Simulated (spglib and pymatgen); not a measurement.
```cif
data_H2O14Rb2Se4Zn4
_chemical_formula_sum 'Rb2 Zn4 H2 Se4 O14'
_space_group_name_H-M_alt 'P-1'
_space_group_IT_number 2
_space_group_name_Hall '-P 1'
_cell_length_a 5.02863
_cell_length_b 7.58798
_cell_length_c 12.11283
_cell_angle_alpha 90.001
_cell_angle_beta 101.966
_cell_angle_gamma 109.187
loop_
_atom_site_label
_atom_site_type_symbol
_atom_site_symmetry_multiplicity
_atom_site_Wyckoff_symbol
_atom_site_fract_x
_atom_site_fract_y
_atom_site_fract_z
_atom_site_occupancy
Rb1 Rb 2 i 0.03400 0.37790 0.70890 1
Zn1 Zn 2 i 0.42050 0.70260 0.07550 1
Zn2 Zn 2 i 0.29960 0.00950 0.64280 1
H1 H 2 i 0.57660 0.01940 0.15540 1
Se1 Se 2 i 0.14280 0.25920 0.09360 1
Se2 Se 2 i 0.36970 0.25660 0.42620 1
O1 O 2 i 0.20310 0.29660 0.95970 1
O2 O 2 i 0.31410 0.47980 0.16400 1
O3 O 2 i 0.77990 0.23720 0.07050 1
O4 O 2 i 0.12830 0.03820 0.37720 1
O5 O 2 i 0.68490 0.23900 0.39800 1
O6 O 2 i 0.42410 0.25010 0.57210 1
O7 O 2 i 0.47230 0.09450 0.80390 1
```

### Question
Compute the powder pattern for Mo Kα radiation (λ = 0.71073 Å).

### Answer
Simulated powder pattern, Mo Kα, λ = 0.71073 Å (kinematic, ideal powder, no thermal factors, no anomalous dispersion; the 30 strongest lines at most, above 1 %, up to 2θ = 45°):

```tsv
2θ (°)	I/Imax (%)	hkl
6.44	18	(0 -1 1)
6.88	8.7	(011)
10.35	10	(003)
11.41	23	(020)
11.45	24	(0 -1 3)
11.99	19	(110)
12.03	100	(1 -1 2)+(-1 2 1)
12.17	20	(021)
12.19	8.4	(013)
12.33	31	(102)
12.34	28	(-1 1 3)
12.61	33	(1 1 -2)
12.90	25	(0 -2 2)
13.12	9.1	(111)
13.16	17	(-1 2 2)
13.78	13	(022)
13.82	12	(004)
14.56	20	(0 -1 4)
14.98	7.7	(112)
15.02	8.1	(-1 1 4)
16.25	60	(-2 1 1)
17.16	12	(030)
17.29	8.8	(0 -2 4)+(005)
18.07	11	(1 2 -3)
18.11	21	(1 -3 2)
21.06	8.2	(123)
21.10	9.1	(-1 3 4)
21.11	9.2	(105)
24.52	14	(026)
26.35	8.0	(-3 0 3)
```

Coordinates from mp-1192612 of the Materials Project (computed, not measured). By spglib and pymatgen, symprec 0.01 Å.
